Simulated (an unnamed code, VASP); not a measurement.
**CaZnNi (CaZnNi in the AlB2 type): VASP beside the unnamed code**

One calculation is typed for both programs; each brings its own data sets. How far apart do they land? The cell is generated by rule, not measured, and may not be a known phase. The cell is taken from a series of runs on this material, whose earlier steps may have relaxed, scaled, displaced or heated it; both programs get it as it stands.

Method: plane waves, with VASP 6.6.1 beside it; PBE, in the unnamed code.

The structure was built from a prototype and need not be the compound's stable phase.

### 1. The starting structure

Symmetry: P-6m2, No. 187, hexagonal system. Conventional cell: a = 4.206 Å, b = 4.206 Å, c = 3.908 Å, α = 90.00°, β = 90.00°, γ = 120.00°. Ca has 6 Ni at 3.12 Å and 6 Zn at 3.12 Å nearest. Zn has 3 Ni at 2.43 Å and 6 Ca at 3.12 Å nearest. Nearest to Ni lie 3 Zn at 2.43 Å and 6 Ca at 3.12 Å. Farther neighbours are not listed.

### 2. The unnamed code: relaxation of cell and atoms, PBE

The unnamed code runs on its PAW soft_1 files.

The relaxed volume is the usual yardstick between codes: in a stiff, nearly cubic crystal its relative difference is about their pressure difference at one cell divided by the bulk modulus.

The input, input.yaml:

```yaml
crystal:
  lattice:
    - [4.206265319, 0.0, 0.0]
    - [-2.1031326595, 3.6427326213, 0.0]
    - [0.0, 0.0, 3.9075708921]
  atoms:
    - { symbol: Ca, position: [0.0, 0.0, 0.0] }
    - { symbol: Zn, position: [0.3333333333, 0.6666666667, 0.5] }
    - { symbol: Ni, position: [0.6666666667, 0.3333333333, 0.5] }
kpoints:
  mp_grid: { grid: [9, 9, 8] }
hamiltonian:
  xc: pbe
  pseudopotentials: { kind: paw, paw: { folder: soft_1 } }
scf:
  occupations: { method: gaussian, width: 0.1 }
output:
  forces: true
  stress: true
  eigenvalues: true
relax:
  adjacent_minimum: "off"
  f_tol: 0.005
  max_steps: 80
  cell: { stress_tol: 0.05 }
```

The run is started by

```bash
$ dft run input.yaml --threads 4 --pin off --max-ram 12288MiB --backend cpu --events-out ev --progress --plain --runs-dir out
```

Numbers of over 12 decimals in the logs are rounded to 6 here.

What it wrote:

```text
Engine: dft, aarch64-unknown-linux-gnu
Pseudopotentials: kind: paw
Pseudopotential: Ca, paw, valence charge 10, recommended cutoff 420 eV (normal), soft_1/Ca.paw
Pseudopotential: Zn, paw, valence charge 12, recommended cutoff 420 eV (normal), soft_1/Zn.paw
Pseudopotential: Ni, paw, valence charge 18, recommended cutoff 420 eV (normal), soft_1/Ni.paw
Functional definition: PBE
  parameter kappa = 0.804
  parameter beta = 0.066725
  exchange = pbe_x(kappa = kappa, mu = beta*pi^2/3)
  correlation = pbe_c(beta = beta)
Crystal: 3 atoms, lattice volume = 59.873 Å³
Basis set: ecut = 420 eV, 1171 PW (Γ), exchange–correlation on 60×60×54 points (8 copies of the dense FFT grid, shifted against one another)
Bands: 24, of which v1, the nominal top of the filled ones, is band 20 counted from 1 (19 counted from 0)
Symmetry: 12 space group operations
Space group: P-6m2 (ITA 187), of the structure as read, at distance tolerance 3.9e-5 Å
k-points: 60 of 648 (time reversal used)
Non-local potential: Ca, projectors of the file, l = 0: 3, l = 1: 2, l = 2: 2
Non-local potential: Zn, projectors of the file, l = 0: 2, l = 1: 2, l = 2: 3, l = 3: 1
Non-local potential: Ni, projectors of the file, l = 0: 3, l = 1: 2, l = 2: 3, l = 3: 1
PAW form: soft (Blöchl's): semilocal exchange-correlation on the pseudo side does not see the compensation charge
PAW one-centre angular grid: Ca, 110 points (default); XC on 64 Gauss nodes
PAW one-centre angular grid: Zn, 590 points (default); XC on 64 Gauss nodes
PAW one-centre angular grid: Ni, 590 points (default); XC on 64 Gauss nodes
Initial density: superposition of atomic densities (chi_scale 0.1, normalization cell, long waves kept (reshape's long-wave potential 0.00 eV rms))
Initial wavefunctions: pseudopotential atomic-orbital guess
Functional: x = pbe(κ = 0.804, μ = 0.219515), c = pbe(β = 0.066725)
SCF iter   1: F=—  HF=-10977.044204 eV  |F-HF|=—  |Δ(HF+E_count)|=         —  Δρ=6.19e-2  dr2=2.60e0  ethr=3.10e-3  ⟨swp⟩=6.6  Hψ=7220  notcnv=0
preconditioner: auto → Kerker (q_TF=auto, 2.551 Å⁻¹)  [metal: Δε(μ)=0.023 eV  Ē_g=8.979 eV  σ=0.100 eV  W_gap=0.13  n_scr=20 (ndim 8)  ℏωp=26.3 eV  f_vac=0.000  D(μ)=1.51/eV (n_scr^D=8)]
SCF iter   2: F=—  HF=-10976.472151 eV  |F-HF|=—  |Δ(HF+E_count)|=   5.72e-1  Δρ=2.21e-2  dr2=5.61e-1  ethr=3.10e-3  ⟨swp⟩=2.5  Hψ=2927  notcnv=0  defer=6
SCF iter   3: F=—  HF=-10976.315742 eV  |F-HF|=—  |Δ(HF+E_count)|=   1.56e-1  Δρ=1.57e-2  dr2=2.58e-1  ethr=1.40e-3  ⟨swp⟩=2.1  Hψ=2869  notcnv=0  defer=6
SCF iter   4: F=—  HF=-10976.248976 eV  |F-HF|=—  |Δ(HF+E_count)|=   6.68e-2  Δρ=6.52e-3  dr2=1.63e-2  ethr=6.46e-4  ⟨swp⟩=2.5  Hψ=2423  notcnv=0  defer=6
SCF iter   5: F=—  HF=-10976.249181 eV  |F-HF|=—  |Δ(HF+E_count)|=   2.06e-4  Δρ=2.60e-3  dr2=3.20e-3  ethr=4.08e-5  ⟨swp⟩=2.0  Hψ=2764  notcnv=0  defer=6
SCF iter   6: F=—  HF=-10976.248561 eV  |F-HF|=—  |Δ(HF+E_count)|=   6.20e-4  Δρ=1.15e-3  dr2=7.23e-4  ethr=8.01e-6  ⟨swp⟩=2.4  Hψ=2332  notcnv=0  defer=6
SCF iter   7: F=—  HF=-10976.248551 eV  |F-HF|=—  |Δ(HF+E_count)|=   9.75e-6  Δρ=6.15e-4  dr2=1.97e-4  ethr=1.81e-6  ⟨swp⟩=2.0  Hψ=1751  notcnv=0  defer=6
SCF iter   8: F=—  HF=-10976.248545 eV  |F-HF|=—  |Δ(HF+E_count)|=   6.28e-6  Δρ=1.45e-4  dr2=1.69e-5  ethr=4.91e-7  ⟨swp⟩=2.7  Hψ=2239  notcnv=0  defer=6
SCF iter   9: F=—  HF=-10976.248542 eV  |F-HF|=—  |Δ(HF+E_count)|=   2.87e-6  Δρ=6.72e-5  dr2=3.18e-6  ethr=4.22e-8  ⟨swp⟩=2.8  Hψ=2250  notcnv=0  defer=6
SCF iter  10: F=—  HF=-10976.248542 eV  |F-HF|=—  |Δ(HF+E_count)|=   5.22e-7  Δρ=2.10e-5  dr2=2.81e-7  ethr=7.95e-9  ⟨swp⟩=2.4  Hψ=1891  notcnv=0  defer=6
SCF iter  11: F=-10976.248542 eV  HF=-10976.248542 eV  |F-HF|=2.15e-8  |Δ(HF+E_count)|=   3.29e-8  Δρ=7.00e-6  dr2=3.11e-8  ethr=2.50e-10  ⟨swp⟩=5.8  Hψ=6367  notcnv=0
SCF 1 converged in 11 iterations: F = -10976.248542 eV  dr2 = 3.11e-8
  greatest PAW one-centre occupation: 1.001 electrons in one spin orbital (limit 2), on the Ni atom at site 2 (counted from 0), in its partial waves of l = 1
relax step   1: F+E_penalty+E_count = -10976.24854165 eV  Δ(F+E_penalty+E_count) = +0.000e0 eV  max|allowed force component| = 4.626e-17 eV/Å  Δτ_max = 0.0000 Å  P = -0.011 GPa  Ω = 59.873 Å³  (11 SCF iters, dr2 threshold 1.00e-7 eV, accepted)
Initial density: handed on by an earlier stage of this run
Initial wavefunctions: pseudopotential atomic-orbital guess (no wavefunctions were taken with the density)
iter 1 solved again at ethr=7.96e-8 eV; its pass at ethr=3.10e-3 eV (dr2=3.18e-5 eV) is discarded
SCF iter   1: F=—  HF=-10976.248544 eV  |F-HF|=—  |Δ(HF+E_count)|=         —  Δρ=8.97e-6  dr2=4.74e-8  ethr=7.96e-8  ⟨swp⟩=3.0  Hψ=11338  notcnv=0
preconditioner: auto → Kerker (q_TF=auto, 2.551 Å⁻¹)  [metal: Δε(μ)=0.020 eV  Ē_g=9.837 eV  σ=0.100 eV  W_gap=0.11  n_scr=20 (ndim 8)  ℏωp=26.3 eV  f_vac=0.000  D(μ)=1.30/eV (n_scr^D=8)]
SCF iter   2: F=—  HF=-10976.248542 eV  |F-HF|=—  |Δ(HF+E_count)|=   2.54e-6  Δρ=3.46e-6  dr2=9.62e-9  ethr=1.18e-10  ⟨swp⟩=2.0  Hψ=2465  notcnv=0
SCF iter   3: F=—  HF=-10976.248542 eV  |F-HF|=—  |Δ(HF+E_count)|=  2.11e-10  Δρ=1.98e-6  dr2=3.72e-9  ethr=2.41e-11  ⟨swp⟩=2.0  Hψ=1740  notcnv=0
SCF iter   4: F=—  HF=-10976.248542 eV  |F-HF|=—  |Δ(HF+E_count)|=  3.06e-10  Δρ=7.86e-7  dr2=6.64e-10  ethr=9.31e-12  ⟨swp⟩=2.0  Hψ=1852  notcnv=0
SCF iter   5: F=—  HF=-10976.248542 eV  |F-HF|=—  |Δ(HF+E_count)|=  4.73e-11  Δρ=9.90e-7  dr2=4.33e-10  ethr=1.66e-12  ⟨swp⟩=2.0  Hψ=2158  notcnv=0
SCF iter   6: F=-10976.248542 eV  HF=-10976.248542 eV  |F-HF|=3.27e-11  |Δ(HF+E_count)|=  3.64e-11  Δρ=2.06e-7  dr2=2.61e-11  ethr=1.00e-12  ⟨swp⟩=4.0  Hψ=7300  notcnv=0
SCF 2 converged in 6 iterations: F = -10976.248542 eV  dr2 = 2.61e-11
relax step   2: F+E_penalty+E_count = -10976.24854167 eV  Δ(F+E_penalty+E_count) = -1.829e-8 eV  max|allowed force component| = 4.934e-17 eV/Å  Δτ_max = 0.0000 Å  P = -0.011 GPa  Ω = 59.873 Å³  stress off target by 2.79e-2 GPa  SCF on the basis re-selected at this cell (its energy is not comparable with the rows above)  (6 SCF iters)
basis re-selected at this cell: Δ(F+E_penalty+E_count) = -1.829e-8 eV, ΔP = -0.000 GPa vs the last step (what re-selecting the basis moved, of the pressure what is left beyond the Pulay correction that the steps carried, after the strain that the cell walked since its last selection, with what the two solves' SCF thresholds leave and, on support functions, any second-order correction that the steps lacked; it is no m [...]
SCF converged after 6 iterations
Free energy (F): -10976.248542 eV
Harris-Foulkes:  -10976.248542 eV  (|F-HF|=3.27e-11)
Internal energy: -10976.242048 eV  (E = F + TS)
E sigma→0 (E₀):  -10976.245295 eV
Entropy (-TS):   -0.006494 eV (-2.165 meV/atom)
Fermi energy:    9.251423 eV
--- Per-component energies (eV) ---
  E_band       = -521.127040
  E_kinetic    = 743.593946
  E_local      = -6780.105305  (includes V_loc(G=0)·N_el)
  E_nonlocal   = 790.911973
  E_hartree    = 3087.857300
  E_xc         = -318.411545
  E_vxc        = -354.253237  (∫ρ·V_xc dr)
  E_paw        = -4422.365432  (= ΣΔE_a)
  E_vpaw       = -1096.989923  (= ΣTr[D̂ρ^β])
  E_aug_tail   = 0.000669  (compensation charges beyond the density's cutoff)
  E_ewald      = -4077.723655
  E_smearing   = -0.006494  (= −TS)
  E_closure    = 0.000000  (closes the sum)
  Σ components = -10976.248542   (vs F -10976.248542, Δ=0.00e0)
--- Forces (eV/Å), atoms counted from 1 ---
  atom   1  Ca     0.00000000    -0.00000000     0.00000000
  atom   2  Zn     0.00000000     0.00000000    -0.00000000
  atom   3  Ni     0.00000000     0.00000000    -0.00000000
  max |Σ_I F_I| component: 9.25e-17 eV/Å
--- Stress (GPa, compression-positive) ---
       -0.002177       0.000000       0.000000
        0.000000      -0.002177      -0.000000
        0.000000      -0.000000      -0.027936
  P = ⅓ Tr σ = -0.0108 GPa (-0.108 kbar)
--- Band table (eV; the first three rows and the last of 60) ---
  k-point 0: bands = [... 16 lower, 7.6985, 8.2072, 8.2072, 11.0460, 11.0460, 11.4545, 12.0912, 13.7859]
  k-point 1: bands = [... 16 lower, 7.6938, 8.1834, 8.1834, 10.5575, 11.2078, 11.2078, 12.5212, 13.5061]
  k-point 2: bands = [... 16 lower, 7.5572, 8.1227, 8.1227, 9.2918, 11.6650, 11.6650, 13.0585, 13.0585]
  k-point 59: bands = [... 16 lower, 7.9779, 8.0846, 8.4148, 8.5459, 9.1691, 9.8864, 9.9809, 13.8382]
--- Relaxed structure (1 steps of the walk, 1 accepted, 1 SCFs on fresh bases) ---
  F+E_penalty+E_count = -10976.24854167 eV   max|allowed force component| = 4.934e-17 eV/Å   (the final SCF, on the basis selected at the relaxed cell)
  cell:  # Å, volume = 59.8730 Å³
    - [4.206265, 0.0, 0.0]
    - [-2.103133, 3.642733, 0.0]
    - [0.0, 0.0, 3.9075708921]
  atoms:
    - { symbol: Ca, position: [0.0, 0.0, 0.0] }
    - { symbol: Zn, position: [0.333333, 0.666667, 0.500000] }
    - { symbol: Ni, position: [0.666667, 0.333333, 0.500000] }
```

It took 5.3 s on 4 threads of Arm Neoverse V2, shared host; peak memory 0.46 GiB.

### 3. VASP: relaxation of cell and atoms, PBE

The same cell, functional, mesh and smearing now go to VASP, with its own data sets.

Lines of VASP's logs that name or quote its potential files are left out.

The input, INCAR:

```
SYSTEM = CaZnNi
PREC = Accurate
ENCUT = 600
EDIFF = 1E-07
NELM = 120
ISMEAR = 0
SIGMA = 0.1
LREAL = .FALSE.
ALGO = Normal
GGA = PE
NBANDS = 22
LASPH = .TRUE.
LORBIT = 11
LWAVE = .FALSE.
LCHARG = .FALSE.
ISIF = 3
IBRION = 2
NSW = 80
EDIFFG = -0.005
GGA_COMPAT = .FALSE.
NELMIN = 4
KPAR = 2
```

The input, POSCAR:

```
CaZnNi
1.0
    4.2062650000      0.0000000000      0.0000000000
   -2.1031330000      3.6427330000      0.0000000000
    0.0000000000      0.0000000000      3.9075710000
Ca Zn Ni
1 1 1
Direct
    0.0000000000      0.0000000000      0.0000000000
    0.3333333211      0.6666664837      0.4999998720
    0.6666667794      0.3333332418      0.4999998720
```

The input, KPOINTS:

```
Automatic mesh
0
Gamma
9 9 8
0 0 0
```

Potentials, in the order of the species: Ca_sv, Zn and Ni (PBE family, release 64).

The run is started by

```bash
$ mpirun -np 2 vasp_std
```

What it wrote:

```text
[banner, memory and clock lines left out]
running    2 mpi-ranks, on    1 nodes
 distrk:  each k-point on    1 cores,    2 groups
 distr:  one band on    1 cores,    1 groups

 POSCAR found type information on POSCAR CaZnNi
 POSCAR found :  3 types and       3 ions
 LDA part: xc-table for (Slater+PW92), standard interpolation
 POSCAR, INCAR and KPOINTS ok, starting setup
 FFT: planning ... GRIDC
 FFT: planning ... GRID_SOFT
 FFT: planning ... GRID
 WAVECAR not read
 entering main loop
       N       E                     dE             d eps       ncg     rms          rms(c)
DAV:   1     0.237558010972E+03    0.23756E+03   -0.16848E+04  2640   0.200E+03
DAV:   2     0.179134010760E+01   -0.23577E+03   -0.22779E+03  2670   0.394E+02
DAV:   3    -0.962262348930E+01   -0.11414E+02   -0.11067E+02  3256   0.103E+02
DAV:   4    -0.102017930337E+02   -0.57917E+00   -0.57681E+00  4638   0.160E+01
DAV:   5    -0.102049175770E+02   -0.31245E-02   -0.31228E-02  3186   0.125E+00    0.117E+01
DAV:   6    -0.157675032873E+02   -0.55626E+01   -0.43347E+01  3088   0.857E+01    0.225E+01
DAV:   7    -0.932746934321E+01    0.64400E+01   -0.12162E+01  3048   0.119E+02    0.709E+00
DAV:   8    -0.915941022426E+01    0.16806E+00   -0.58511E+00  3214   0.231E+01    0.229E+00
DAV:   9    -0.916957440110E+01   -0.10164E-01   -0.37691E-01  3444   0.638E+00    0.147E+00
DAV:  10    -0.914703285979E+01    0.22542E-01   -0.48617E-02  3932   0.245E+00    0.357E-01
DAV:  11    -0.914642792852E+01    0.60493E-03   -0.52641E-03  3198   0.717E-01    0.178E-01
DAV:  12    -0.914619234429E+01    0.23558E-03   -0.17647E-03  3222   0.526E-01    0.567E-02
DAV:  13    -0.914619126255E+01    0.10817E-05   -0.20460E-04  3928   0.150E-01    0.153E-02
DAV:  14    -0.914618799969E+01    0.32629E-05   -0.86008E-06  3350   0.320E-02    0.342E-03
DAV:  15    -0.914618746082E+01    0.53887E-06   -0.18598E-06  3992   0.133E-02    0.147E-03
DAV:  16    -0.914618737807E+01    0.82750E-07   -0.13761E-07  2186   0.388E-03
   1 F= -.91461874E+01 E0= -.91429738E+01  d E =-.914619E+01
 curvature:   0.00 expect dE= 0.000E+00 dE for cont linesearch  0.000E+00
 trial: gam= 0.00000 g(F)=  0.258E-41 g(S)=  0.267E-03 ort = 0.000E+00 (trialstep = 0.100E+01)
 search vector abs. value=  0.267E-03
 bond charge predicted
       N       E                     dE             d eps       ncg     rms          rms(c)
DAV:   1    -0.915312582858E+01   -0.69384E-02   -0.82555E-02  2982   0.380E+00    0.776E-01
DAV:   2    -0.918266082865E+01   -0.29535E-01   -0.18092E-01  3106   0.513E+00    0.199E+00
DAV:   3    -0.914668631096E+01    0.35975E-01   -0.11214E-01  3232   0.417E+00    0.223E-01
DAV:   4    -0.914640957948E+01    0.27673E-03   -0.35951E-03  3846   0.601E-01    0.953E-02
DAV:   5    -0.914631879461E+01    0.90785E-04   -0.47129E-04  4810   0.161E-01    0.295E-02
DAV:   6    -0.914631894104E+01   -0.14643E-06   -0.22720E-05  3078   0.549E-02    0.245E-02
DAV:   7    -0.914631408540E+01    0.48556E-05   -0.13152E-05  4250   0.399E-02    0.362E-03
DAV:   8    -0.914631395084E+01    0.13456E-06   -0.11576E-06  3230   0.117E-02    0.157E-03
DAV:   9    -0.914631396365E+01   -0.12813E-07   -0.77579E-08  1858   0.313E-03
   2 F= -.91463140E+01 E0= -.91431378E+01  d E =-.126586E-03
 trial-energy change:   -0.000127  1 .order   -0.000129   -0.000267    0.000009
 step:   0.9642(harm=  0.9657)  dis= 0.00000  next Energy=    -9.146314 (dE=-0.127E-03)
 reached required accuracy - stopping structural energy minimisation
```

OUTCAR, selected parts (step 3):

```text
ion  position               nearest neighbor table
   1  0.000  0.000  0.000-   3 3.12   3 3.12   3 3.12   3 3.12   3 3.12   3 3.12
   2  0.333  0.667  0.500-   3 2.43   3 2.43   3 2.43
   3  0.667  0.333  0.500-   2 2.43   2 2.43   2 2.43   1 3.12   1 3.12   1 3.12   1 3.12   1 3.12
                             1 3.12

  LATTYP: Found a hexagonal cell.
 ALAT       =     4.2062650000
 C/A-ratio  =     0.9289883067

 Subroutine GETGRP returns: Found 12 space group operations
 (whereof 12 operations were pure point group operations)

The static configuration has the point symmetry D_3h.

 Found     60 irreducible k-points:

   k-points           NKPTS =     60   k-points in BZ     NKDIM =     60   number of bands    NBANDS=     22

   dimension x,y,z NGX =    36 NGY =   36 NGZ =   32
   dimension x,y,z NGXF=    72 NGYF=   72 NGZF=   64

   ENCUT  =  600.0 eV  44.10 Ry    6.64 a.u.   8.40  8.40  7.80*2*pi/ulx,y,z

   NELECT =      32.0000    total number of electrons

 k-points in reciprocal lattice and weights: Automatic mesh
   0.00000000  0.00000000  0.00000000       0.002
   0.11111111  0.00000000  0.00000000       0.009
   0.22222222  0.00000000  0.00000000       0.009
   0.33333333  0.00000000  0.00000000       0.009
   0.44444444  0.00000000  0.00000000       0.009
   0.11111111  0.11111111  0.00000000       0.009
   0.22222222  0.11111111  0.00000000       0.019
   0.33333333  0.11111111  0.00000000       0.019
   0.44444444  0.11111111  0.00000000       0.009
[...]
0.33333333  0.22222222  0.50000000       0.019
   0.33333333  0.33333333  0.50000000       0.003

 average (electrostatic) potential at core
       1 -46.0433       2 -35.8762       3 -87.1487

 E-fermi :   3.5750

 k-point     1 :       0.0000    0.0000    0.0000
  band No.  band energies     occupation
    ...
     11       1.8438      2.00000
     12       1.8438      2.00000
     13       2.0271      2.00000
     14       2.5305      2.00000
     15       2.5305      2.00000
     16       5.3650      0.00000
     17       5.3650      0.00000
     18       5.7687      0.00000
     19       6.4327      0.00000
     20       8.1023      0.00000
    ...

 k-point     2 :       0.1111    0.0000    0.0000
  band No.  band energies     occupation
    ...
     11       1.7684      2.00000
     12       1.8953      2.00000
     13       2.0365      2.00000
     14       2.5132      2.00000
     15       2.5262      2.00000
     16       4.8698      0.00000
     17       5.3623      0.00000
     18       5.8133      0.00000
     19       6.2587      0.00000
     20       8.0985      0.00000
    ...

 k-point     3 :       0.2222    0.0000    0.0000
  band No.  band energies     occupation
    ...
     11       1.5267      2.00000
     12       2.0368      2.00000
     13       2.0561      2.00000
     14       2.4595      2.00000
     15       2.5152      2.00000
     16       3.9039      0.00000
     17       5.3193      0.00000
     18       5.8284      0.00000
     19       6.0365      0.00000
     20       8.0890      0.00000
    ...

  Total       -0.0009408     -0.0009408     -0.0144465      0.0000000     -0.0000000      0.0000000
  in kB       -0.0250920     -0.0250920     -0.3853022      0.0000000     -0.0000000      0.0000000
  external PRESSURE =      -0.1451621 kB  Pullay stress =       0.0000000 kB

  energy-cutoff  :      600.00
  volume of cell :       60.07
      direct lattice vectors                 reciprocal lattice vectors
     4.212263560 -0.000000001 -0.000000000     0.237402049  0.137064145 -0.000000000
    -2.106132281  3.647927908  0.000000000     0.000000000  0.274128224 -0.000000000
    -0.000000000  0.000000000  3.909406510     0.000000000  0.000000000  0.255793302

 POSITION                                       TOTAL-FORCE (eV/Angst)
 -----------------------------------------------------------------------------------
      4.21226     -0.00000     -0.00000         0.000000      0.000000      0.000000
     -0.00000      2.43195      1.95470         0.000000     -0.000000      0.000000
      2.10613      1.21598      1.95470        -0.000000      0.000000      0.000000
 -----------------------------------------------------------------------------------
    total drift:                               -0.000076      0.000120      0.000243

  FREE ENERGIE OF THE ION-ELECTRON SYSTEM (eV)
  ---------------------------------------------------
  free  energy   TOTEN  =        -9.1463139637 eV

  energy  without entropy=       -9.1399616965  energy(sigma->0) =       -9.14313783

 reached required accuracy - stopping structural energy minimisation

 total charge
# of ion       s       p       d       tot
------------------------------------------
    1        2.057   5.849   0.234   8.140
    2        0.714   0.418   9.707  10.839
    3        0.514   0.246   8.425   9.186
--------------------------------------------------
tot          3.285   6.513  18.367  28.165

[... 3 further parts left out ...]
```

CONTCAR:

```
CaZnNi
   1.00000000000000
     4.2122635595029969   -0.0000000008233601   -0.0000000000000000
    -2.1061322811776004    3.6479279081294664    0.0000000000000000
    -0.0000000000000000    0.0000000000000000    3.9094065104382829
  Ca              Zn              Ni
     1     1     1
Direct
     1.0000000000000000    0.0000000000000000    0.0000000000000000
     0.3333333210999996    0.6666664836999985    0.4999998719999965
     0.6666667794000034    0.3333332417999983    0.4999998719999965
```

This run has no spin polarisation, so a moment on Ni, if there is one, isn't seen. The run keeps the 12 symmetry operations of its start, so it cannot find a distortion of lower symmetry.

### 4. Comparison

Known differences besides the potentials themselves: the data sets hold 40 valence electrons in the unnamed code (on its PAW soft_1 files) and 32 in VASP; the cutoff is 420 eV in the unnamed code and 600 eV in VASP; the unnamed code adds a Pulay correction to the stress that steers its cell, VASP none. Total energies have different zeros and are not compared.

Both answers:

| quantity | unnamed code | VASP | difference |
| --- | --- | --- | --- |
| volume (Å³) | 59.87 | 60.07 | -0.33 % |
| edge a after relaxation, in the typed setting (Å) | 4.206 | 4.212 | -0.14 % |
| edge c after relaxation, in the typed setting (Å) | 3.908 | 3.909 | -0.05 % |

(Continued in part 2 of 2.)

[Lines on the potential files, build, host, timing and source positions are cut from VASP's logs without a mark.]

[Logs are printed without paths, hosts, clocks, repeated set-up lines and the standing remarks that a program may print on its own settings, such as how far it seeks lower states.]

[Hosts, paths, dates, database ids (printed as entryN), source tags and the programs' standing remarks are cut or masked in the printed files.]

[VASP runs that did not converge can be left out without a line of their own.]
